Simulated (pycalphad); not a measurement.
Source of the numbers: pycalphad with the COST 507 light-alloy database (1999); pressure 1 atm. These are 1990s assessments: newer ones move some temperatures and phases. Kinetics are ignored, which matters at the lower temperatures.

Molar enthalpy of Al-19.74Fe (wt.%) in equilibrium (SER reference):

```tsv
T (°C)	H (kJ/mol)	phases
1577	50.52	liquid
1502	48.03	liquid
1427	45.55	liquid
1352	43.09	liquid
1277	40.63	liquid
1202	38.19	liquid
1127	35.76	liquid
1077	34.14	liquid
1052	33.34	liquid
977	27.27	liquid + AL13FE4
902	22.36	liquid + AL13FE4
827	18.53	liquid + AL13FE4
752	15.25	liquid + AL13FE4
677	12.29	liquid + AL13FE4
652	5.03	fcc + AL13FE4
627	4.20	fcc + AL13FE4
602	3.37	fcc + AL13FE4
527	0.99	fcc + AL13FE4
452	-1.30	fcc + AL13FE4
377	-3.50	fcc + AL13FE4
302	-5.63	fcc + AL13FE4
227	-7.70	fcc + AL13FE4
```

Cooling from 1052 °C to 652 °C, across the freezing range, releases 28.3 kJ/mol, or 942 J/g. The slope is 32 J/(mol K) in the liquid and 34 J/(mol K) just below the solidus, where it includes any heat of precipitation. Liquidus 1034 °C, solidus 654 °C. Changes were sought between steps of 25 K, so a narrower field can be missed.

Database names, with the compositions (at.%) that they take in these runs: AL13FE4: Al 76 Fe 24.
